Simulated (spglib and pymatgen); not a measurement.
Total pair distribution g(r) of the ideal crystal, all pairs weighted alike, broadened by a Gaussian of σ = 0.08 Å:

(r (Å), g(r)): (2.1, 0.00); (2.2, 0.13); (2.3, 1.17); (2.4, 2.44); (2.5, 1.85); (2.6, 1.51); (2.7, 0.90); (2.8, 0.57); (2.9, 0.15); (3.0, 0.14); (3.1, 0.44); (3.2, 0.35); (3.3, 0.48); (3.4, 1.39); (3.5, 2.13); (3.6, 2.98); (3.7, 2.56); (3.8, 2.49); (3.9, 2.72); (4.0, 1.14); (4.1, 0.16); (4.2, 0.01); (4.3, 0.14); (4.4, 0.82); (4.5, 1.23); (4.6, 0.51); (4.7, 0.25); (4.8, 0.53); (4.9, 0.60); (5.0, 0.55); (5.1, 0.72); (5.2, 1.13); (5.3, 0.83); (5.4, 0.63); (5.5, 0.55); (5.6, 0.32); (5.7, 0.33); (5.8, 1.06); (5.9, 1.32); (6.0, 0.62)

Task: To which candidate does the pair distribution belong?
A) CrClO, Pmmn, origin choice 1 (No. 59), a = 3.1901 Å, b = 3.8666 Å, c = 7.9525 Å, α = β = γ = 90.00°
B) Cs2CrCl4, I4/mmm (No. 139), a = b = 5.1078 Å, c = 16.8204 Å, α = β = γ = 90.00°
C) CsCrCl3, C2/m (No. 12), a = 12.6486 Å, b = 7.2553 Å, c = 6.2596 Å, α = γ = 90.00°, β = 91.72°
D) Cs2CaCl4, I4/mmm (No. 139), a = b = 5.3916 Å, c = 17.3103 Å, α = β = γ = 90.00°

Result: C, CsCrCl3, C2/m (No. 12), a = 12.6486 Å, b = 7.2553 Å, c = 6.2596 Å, α = γ = 90.00°, β = 91.72°

Other candidates: Cs2CaCl4, DFT-relaxed, Materials Project mp-1025185; Cs2CrCl4, DFT-relaxed, Materials Project mp-28497; CrClO, DFT-relaxed, Materials Project mp-22946.

The structure is the DFT-relaxed one (GGA, GGA+U or r2SCAN) of Materials Project entry mp-29616. (spglib and pymatgen; tolerance 0.01 Å.)
